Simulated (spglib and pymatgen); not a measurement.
PbAu$_{2}$ structure problem

```
CELL_PARAMETERS angstrom
      0.00000     4.03014     4.03014
      4.03014     0.00000     4.03014
      4.03014     4.03014     0.00000
ATOMIC_POSITIONS crystal
  Pb 0.25000 0.25000 0.25000
  Pb 0.00000 0.00000 0.00000
  Au 0.62500 0.62500 0.12500
  Au 0.62500 0.12500 0.62500
  Au 0.62500 0.62500 0.62500
  Au 0.12500 0.62500 0.62500
```

Q: Give the reciprocal lattice vectors (with 2π) and the volume of the Brillouin zone.

A: rows in 1/Å:
```
-0.7795   0.7795   0.7795
 0.7795  -0.7795   0.7795
 0.7795   0.7795  -0.7795
```

Zone volume 1.895 Å⁻³.

Q: Reduce the Γ-centred 6×6×6 Monkhorst–Pack mesh by symmetry and time reversal: how many points are left?

A: 16 of 216.

Q: Which high-symmetry points and path would a band plot use?

A: Several could match; the one computed here: the path of Hinuma et al. (seekpath, lattice type cF2): Γ–X, X–U, K–Γ, Γ–L, L–W, W–X.

| point | k1 | k2 | k3 |
|---|---|---|---|
| Γ | 0.0000 | 0.0000 | 0.0000 |
| X | 0.5000 | 0.0000 | 0.5000 |
| U | 0.6250 | 0.2500 | 0.6250 |
| K | 0.3750 | 0.3750 | 0.7500 |
| L | 0.5000 | 0.5000 | 0.5000 |
| W | 0.5000 | 0.2500 | 0.7500 |

Structure: Materials Project mp-19871, relaxed with DFT. (spglib and pymatgen; tolerance 0.01 Å.)
